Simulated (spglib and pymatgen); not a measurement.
Space group Pnma (No. 62); a = 8.7717 Å, b = 2.8441 Å, c = 10.5891 Å, α = β = γ = 90.00°

```json
[
 {"atom": "V", "site": "4c", "symmetry": ".m.", "x": "0.0417", "y": "0.7500", "z": "0.3762"},
 {"atom": "V", "site": "4c", "symmetry": ".m.", "x": "0.4024", "y": "0.2500", "z": "0.4025"},
 {"atom": "O", "site": "4c", "symmetry": ".m.", "x": "0.1957", "y": "0.2500", "z": "0.3606"},
 {"atom": "O", "site": "4c", "symmetry": ".m.", "x": "0.1138", "y": "0.2500", "z": "0.0182"},
 {"atom": "O", "site": "4c", "symmetry": ".m.", "x": "0.0311", "y": "0.2500", "z": "0.7874"},
 {"atom": "O", "site": "4c", "symmetry": ".m.", "x": "0.4195", "y": "0.2500", "z": "0.0692"}
]
```

Task: Decompose the zone-centre vibrations into irreducible representations and say which are IR or Raman active.

Result: Point group mmm, 24 atoms in the primitive cell, 72 modes. Γ = 12Ag + 6B1g + 12B2g + 6B3g + 6Au + 12B1u + 6B2u + 12B3u. Acoustic: B1u + B2u + B3u. IR active: 11B1u + 5B2u + 11B3u. Raman active: 12Ag + 6B1g + 12B2g + 6B3g. Silent: 6Au. (Labels as in phonopy's character tables, standard setting.)

Structure: Materials Project mp-1190609, relaxed with DFT. (spglib and pymatgen; tolerance 0.01 Å.)
